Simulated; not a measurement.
# Random alloy of the polar orthorhombic (Pca2_1) HfO2-TiO2 line, x = 0.375 (96 atoms): relaxation and levels of theory

Which bonds does the relaxation leave, and how do the Kohn-Sham gap, forces and pressure change with k-mesh and functional?

Calculated with an electronic-structure code: Kohn-Sham DFT, PBE, PAW (set soft_2), plane waves; cutoff 420 eV, k-mesh 2×2×2, fermi-dirac smearing of 0.025 eV.

**The cell**

The cell holds 96 atoms: 20 Hf, 12 Ti and 64 O. Its edges and angles: a = 10.342 Å, b = 9.911 Å, c = 9.970 Å, α = 90.0°, β = 90.0°, γ = 90.0°. It derives from HfO2 (polar orthorhombic (Pca2_1) HfO2-TiO2) and TiO2, repeated 2×2×2. Polar orthorhombic (Pca2_1) HfO2-TiO2: 96 atoms, 12 of 32 Hf sites given to Ti at random, cell and internal coordinates interpolated linearly between the end members (Vegard's rule); not relaxed, displaced by a Gaussian of 0.02 Å. Lattice constants are starting values near those of PBE.

Cell and atoms were relaxed with PBE. The walk converged after 21 steps by the program's count, with a largest force component of 0.0113 eV/Å; it began at an r.m.s. force component of 0.81 eV/Å. The edges went from 10.342, 9.911, 9.970 to 10.696, 10.170, 10.138 Å, and the volume from 10.644 to 11.331 Å³ an atom (+6.5 %).

The input of the reference single point:

```yaml
crystal:
  lattice:
    - [10.66054, -0.08488, 0.86875]
    - [-0.08134, 10.16965, 0.05051]
    - [0.83743, 0.05081, 10.10318]
  atoms:
    - { symbol: Hf, position: [0.02324, 0.10334, 0.15676] }
    - { symbol: Ti, position: [0.47767, 0.34678, 0.40008] }
    - { symbol: Ti, position: [0.27288, 0.40338, 0.14062] }
    - { symbol: Hf, position: [0.2342, 0.15171, 0.3785] }
    [... 90 atom lines left out ...]
    - { symbol: O, position: [0.55698, 0.7172, 0.49656] }
    - { symbol: O, position: [0.89575, 0.7574, 0.7523] }
kpoints:
  mp_grid: { grid: [2, 2, 2] }
hamiltonian:
  xc: pbe
scf:
  occupations: { method: fermi_dirac, width: 0.025 }
output:
  forces: true
  stress: true
  populations: true
  dos:
    method: { smearing: { sigma: 0.08 } }
    de: 0.05
    projected: { site_lists: { Hf: [Hf], O: [O], Ti: [Ti] } }
  eigenvalues: true
  write_density: true
  write_potential: true
  volumetric_format: npy
```

**Bonds after relaxation**

Bonds by pair of elements; cutoffs follow the first minimum of g(r), held within bounds set by covalent radii, and pairs that aren't listed don't count as bonded:

```
pair A-B  cutoff (Å)  bonds  mean length (Å)  spread (Å)  shortest (Å)  B about A  A about B
    O-Hf        2.82    140             2.16       0.098          2.00       2.19          7
    O-Ti        2.64     80             2.08       0.218          1.82       1.25       6.67
```

The cutoff for O-Ti falls short of the minimum of g(r), so counts run low and odd coordinations can be artefacts.

How many atoms have how many bonded neighbours:

| element | mean | 3 | 4 | 6 | 7 |
| --- | --- | --- | --- | --- | --- |
| Hf | 7 | 0 | 0 | 0 | 20 |
| O | 3.44 | 36 | 28 | 0 | 0 |
| Ti | 6.67 | 0 | 0 | 4 | 8 |

**Levels of theory**

Single points at the relaxed geometry:

```
functional  k-mesh  Kohn-Sham gap (eV)  pressure (GPa)  r.m.s. force component (eV/Å)  SCF cycles   time
       PBE   2×2×2               2.842            0.00                          0.003          11  7.3 s
       PBE   3×3×3               2.842            0.00                          0.003          11   13 s
       PBE   1×1×1               2.841            0.03                          0.008          11  4.8 s
     HSE06   1×1×1               4.438           -6.39                          0.128          25   44 s
    r2SCAN   2×2×2               3.211           -5.45                          0.046          11   13 s
    PBEsol   2×2×2               2.818           -7.07                          0.044          12  7.2 s
```

The gap is that between the highest filled and lowest empty Kohn-Sham level on the run's k-points. Cutoffs: 420 eV for PBE, HSE06 and PBEsol; 500 eV for r2SCAN.

**Findings**

The relaxation changed a cell angle by 9.4°, the edge ratios by 1.7 % and moved atoms by 0.43 Å r.m.s., so the cell may have left the structure that it is named for. The Kohn-Sham gap is 2.84 eV with PBE on the 2×2×2 mesh and 2.84 eV on 3×3×3. On the 1×1×1 mesh HSE06 changes the gap by +1.60 eV against PBE. Carrying that shift over to the 3×3×3 mesh gives 2.84 + 1.60 = 4.44 eV, an estimate that takes the shift to be alike at all k-points. On the reference's mesh the gap changes with r2SCAN by +0.37 eV and PBEsol by -0.02 eV. Against the reference the pressure changes with r2SCAN by -5.5 GPa and PBEsol by -7.1 GPa; a negative change means a smaller volume than PBE would take. The denser mesh moves the energy by -0.0 meV/atom and the pressure by -0.00 GPa.

Limits: All single points share the geometry relaxed with PBE. One random arrangement of the atoms on their sites. Spin–orbit coupling is left out, which matters for the levels of the heavy elements. In some runs the program notes that the exchange threshold is loose for the stress and the SCF threshold is loose for the stress.

Measured cost of this study's runs, whether or not they are used above (Hf5Ti3O16, 96 atoms), all on 1 × NVIDIA H100 80GB HBM3 with 6 threads of AMD EPYC 7R13 (Zen 3), shared host:

| run | level | k-mesh | cutoff | wall time |
| --- | --- | --- | --- | --- |
| SCF | PBE | 2×2×2 | 420 eV | 4.7 s |
| cell relaxation | PBE | 2×2×2 | 420 eV | 70 s |
| SCF and DOS | PBE | 2×2×2 | 420 eV | 7.3 s |
| SCF and DOS | PBE | 3×3×3 | 420 eV | 13 s |
| SCF and DOS | PBE | 1×1×1 | 420 eV | 4.8 s |
| SCF and DOS | HSE06 | 1×1×1 | 420 eV | 44 s |
| SCF and DOS | r2SCAN | 2×2×2 | 500 eV | 13 s |
| SCF and DOS | PBEsol | 2×2×2 | 420 eV | 7.2 s |

[Logs are printed without paths, hosts, clocks, repeated set-up lines and the standing remarks that a program may print on its own settings, such as how far it seeks lower states.]

[Hosts, paths, dates, database ids (printed as entryN), source tags and the programs' standing remarks are cut or masked in the printed files.]
